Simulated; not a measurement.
Diatomic LiB+, multiplicity 2 (lowest of 2S+1 = 2, 4 at CCSD(T)/def2-TZVPP on PBE0 minima; our sources give no spin for the ground state, which may be another).

Seven points along R, fitted to fifth degree in 1/R; most abundant isotopes. In def2 and cc sets the state is the lowest found near the PBE0 minimum, followed along R.

Programs: an electronic-structure code.

```
level                                  r_e (Å)  ω_e (cm⁻¹)  α_e (cm⁻¹)  ω_e x_e (cm⁻¹)
-------------------------------------  -------  ----------  ----------  --------------
SVWN5/def2-TZVPP                         2.450         336       0.017             6.6
PBE/def2-TZVPP                           2.472         331       0.017             6.6
r2SCAN/def2-TZVPP                        2.474         334       0.017             6.5
B97M-V/def2-TZVPP                        2.542         301       0.015             5.3
B3LYP/def2-TZVPP                         2.445         346       0.016             6.5
PBE0/def2-TZVPP                          2.449         348       0.016             6.8
BHLYP/def2-TZVPP                         2.417         367       0.016             6.5
CAM-B3LYP/def2-TZVPP                     2.424         359       0.016             6.4
wB97X-V/def2-TZVPP                       2.450         353       0.015             6.1
wB97M-V/def2-TZVPP                       2.484         321       0.016             5.8
B2PLYP/def2-TZVPP                        2.439         354       0.016             6.4
CCSD/aug-cc-pVTZ                         2.494         333       0.014             4.7
CCSD/def2-TZVPP                          2.469         340       0.015             5.9
CCSD/aug-cc-pVQZ                         2.488         334       0.014             4.7
CCSD/def2-QZVPP                          2.472         340       0.014             4.8
CCSD(T)/aug-cc-pVTZ                      2.496         332       0.014             4.7
CCSD(T)/def2-TZVPP                       2.470         339       0.015             5.9
CCSD(T)/aug-cc-pVQZ                      2.490         333       0.014             4.7
CCSD(T)/def2-QZVPP                       2.473         339       0.014             4.8
CCSD(T)/CBS(aug-cc-pVTZ, aug-cc-pVQZ)    2.487         334       0.014             4.8
```

Correlated levels freeze the inner cores; with def2 sets outer-core shells near the valence are correlated too. CBS: X⁻³ extrapolation of the correlation energy, Hartree–Fock from the larger set.
